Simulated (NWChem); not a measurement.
Molecule: C3H5FSi; SMILES C=C=C[SiH2]F

```xyz
10

C      0.1803    -2.8780     0.0000
C     -0.2943    -1.6589     0.0000
C     -0.7208    -0.4208     0.0000
Si     0.4650     1.0212     0.0000
F     -0.4253     2.3724     0.0000
H      0.3810    -3.4086     0.9282
H      0.3810    -3.4086    -0.9282
H     -1.7951    -0.2221     0.0000
H      1.3233     1.0234    -1.2127
H      1.3233     1.0234     1.2127
```
Atoms are numbered in this order, from 1.

This is a stationary point of B3LYP/6-31G* (spherical d) (NWChem), point group Cs. 

Q: Is it a minimum? If not, what does it relax to?

A: No. It has an imaginary frequency of 51i cm⁻¹. Following that mode (on a finer grid) lowers the energy by 1.6 kcal/mol and ends, with real frequencies alone, at point group C1:
```xyz
10

C      0.1207    -2.8489    -0.3391
C     -0.2609    -1.6667     0.0668
C     -0.6100    -0.4663     0.4647
Si     0.4752     0.9999     0.0995
F     -0.2171     1.9637    -1.0023
H      0.7434    -3.4883     0.2824
H     -0.1764    -3.2359    -1.3112
H     -1.5432    -0.3418     1.0185
H      1.7695     0.5155    -0.4377
H      0.6721     1.8144     1.3269
```
